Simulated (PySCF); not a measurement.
H₅Ge₂, SMILES [GeH3][GeH2], doublet (PBE0/def2-SVP optimised geometry):

```
7

Ge    -0.521    -0.731     0.000
Ge    -1.482    -2.079    -1.768
H     -1.025     0.731     0.000
H      1.025    -0.731     0.000
H     -0.973    -3.526    -1.638
H     -3.016    -2.074    -1.633
H     -1.107    -1.547    -3.167
```

Method: unrestricted PBE0/def2-TZVP (PySCF).

### Question
What are the frontier orbital energies (α orbitals alone; a β orbital can be the lowest empty one) and the dipole moment?

### Answer
HOMO-2 -9.44 eV, HOMO-1 -8.54 eV, HOMO -6.13 eV, LUMO 0.17 eV, LUMO+1 0.60 eV; dipole moment 0.14 D.

On the same geometry unrestricted PBE/def2-TZVP in PySCF gives HOMO-2 -8.16 eV, HOMO-1 -7.42 eV, HOMO -5.09 eV, LUMO -0.69 eV, LUMO+1 -0.20 eV; dipole moment 0.16 D.

Meta-Löwdin charges at PBE0/def2-TZVP: Ge1 0.05, Ge2 0.14, H3 -0.03, H4 -0.03, H5 -0.04, H6 -0.04, H7 -0.04.
